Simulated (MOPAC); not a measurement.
Input for MOPAC: AM1 on NaMg, 2S+1 = 2, a spin state set in the input, which need not be the lowest, a point of a bond scan (R = 3.509 Å).

```
AM1 1SCF PRECISE CHARGE=0 UHF MS=0.5 THREADS=1
MgNa

Na     0.00000000 1     0.00000000 1     0.00000000 1
Mg     0.00000000 1     0.00000000 1     3.50922900 1
```

Output:

```
*******************************************************************************
 **                                                                           **
 **                              MOPAC v23.2.5                                **
 **                                                                           **
 *******************************************************************************
 ** MOPAC's Digital Object Identifier: https://doi.org/10.5281/zenodo.6511958 **
 **                                                                           **
 ** Please cite the open-source release paper for use of this MOPAC version:  **
 ** J. E. Moussa and J. J. P. Stewart (2026)                                  **
 ** MOPAC: An open-source semiempirical molecular orbital program             **
 ** J. Open Source Softw., 11(119), 8025, https://doi.org/10.21105/joss.08025 **
 *******************************************************************************

                              AM1 CALCULATION RESULTS

 *******************************************************************************
 *  AM1        - The AM1 Hamiltonian to be used
 *  UHF        - UNRESTRICTED HARTREE-FOCK CALCULATION
 *
 *
 *
 *                 CHARGE ON SYSTEM = 0
 *
 *
 *
 *  MS=        - IN MECI, MAGNETIC COMPONENT OF SPIN =  0.5
 *  PRECISE    - TIGHTER CRITERIA TO BE USED
 *  1SCF       - DO 1 SCF AND THEN STOP
 *  THREADS=1  - MULTI-THREADING NOT USED
 *  T=         - A TIME OF 172800.0 SECONDS REQUESTED
 *  DUMP=N     - RESTART FILE WRITTEN EVERY 7200.0 SECONDS REQUESTED
 *******************************************************************************
AM1 1SCF PRECISE CHARGE=0 UHF MS=0.5 THREADS=1
 MgNa

   ATOM   CHEMICAL          X               Y               Z
  NUMBER   SYMBOL      (ANGSTROMS)     (ANGSTROMS)     (ANGSTROMS)

     1      Na          0.00000000  *   0.00000000  *   0.00000000  *
     2      Mg          0.00000000  *   0.00000000  *   3.50922900  *



          CARTESIAN COORDINATES

    NO.       ATOM           X           Y           Z

     1        Na          0.0000      0.0000      0.0000
     2        Mg          0.0000      0.0000      3.5092

 Na: (AM1): J. J. P. STEWART, J. MOL. MOD., 10, 155-164 (2004)
 Mg: (AM1): J. J. P. STEWART, J. MOL. MOD., 10, 155-164 (2004)

           Empirical Formula: Na Mg  =     2 atoms



      MOLECULAR POINT GROUP   :   C*v


          UHF CALCULATION, NO. OF ALPHA ELECTRONS =    2
                           NO. OF BETA  ELECTRONS =    1

 -------------------------------------------------------------------------------
 AM1 1SCF PRECISE CHARGE=0 UHF MS=0.5 THREADS=1
 MgNa



     1SCF WAS SPECIFIED, SO BFGS WAS NOT USED
     SCF FIELD WAS ACHIEVED


                              AM1 CALCULATION
                                                       MOPAC v23.2.5 Linux




          FINAL HEAT OF FORMATION =         51.47871 KCAL/MOL =     215.38694 KJ/MOL


          COSMO AREA              =        120.35 SQUARE ANGSTROMS
          COSMO VOLUME            =        109.93 CUBIC ANGSTROMS

          IONIZATION POTENTIAL    =          5.126657 EV
          ALPHA SOMO LUMO (EV)    =         -5.127 -0.909
          BETA  SOMO LUMO (EV)    =         -7.561  0.651
          NO. OF ALPHA ELECTRONS  =          2
          NO. OF BETA  ELECTRONS  =          1
          MOLECULAR WEIGHT        =         47.2948         POINT GROUP:  C*v

          MOLECULAR DIMENSIONS (Angstroms)

            Atom       Atom       Distance
           Mg     2   Na     1     3.50923
           Mg     2   Na     1     0.00000
           Na     1   Mg     2     0.00000


          SCF CALCULATIONS        =          1





   ATOM   CHEMICAL          X               Y               Z
  NUMBER   SYMBOL      (ANGSTROMS)     (ANGSTROMS)     (ANGSTROMS)

     1      Na          0.00000000  *   0.00000000  *   0.00000000  *
     2      Mg          0.00000000  *   0.00000000  *   3.50922900  *

                             CARTESIAN COORDINATES

   1   Na        0.000000000     0.000000000     0.000000000
   2   Mg        0.000000000     0.000000000     3.509229000


           Empirical Formula: Na Mg  =     2 atoms



      MOLECULAR POINT GROUP   :   C*v


          ALPHA EIGENVALUES
  -7.81545  -5.12666  -0.90912  -0.31746  -0.31746   2.34614   2.34614   2.78217


           BETA EIGENVALUES
  -7.56095   0.65122   1.24817   1.90181   1.90181   2.66875   2.66875   4.04556


              NET ATOMIC CHARGES AND DIPOLE CONTRIBUTIONS

  ATOM NO.   TYPE          CHARGE      No. of ELECS.   s-Pop       p-Pop
    1         Na           0.070414        0.9296     0.89619     0.03339
    2         Mg          -0.070414        2.0704     1.95824     0.11218
 DIPOLE           X         Y         Z       TOTAL
 POINT-CHG.     0.000     0.000    -1.187     1.187
 HYBRID         0.000     0.000    -0.961     0.961
 SUM            0.000     0.000    -2.148     2.148


          ATOMIC ORBITAL ELECTRON POPULATIONS

     Atom    s        px        py        pz
    1 Na   0.89619   0.00000   0.00000   0.03339
    2 Mg   1.95824   0.00000   0.00000   0.11218


                    (SZ)    =    0.500000
                    (S**2)  =    0.761816


          ATOMIC ORBITAL SPIN POPULATIONS

    Atom   Total    s     px     py     pz
         Atomic
    1 Na  0.8918  0.875  0.000  0.000  0.016
    2 Mg  0.1082  0.008  0.000  0.000  0.100

 **********************
 *                    *
 * JOB ENDED NORMALLY *
 *                    *
 **********************




 == MOPAC DONE ==
```

The run finished.

Cost: roughly 0.010 core-seconds.
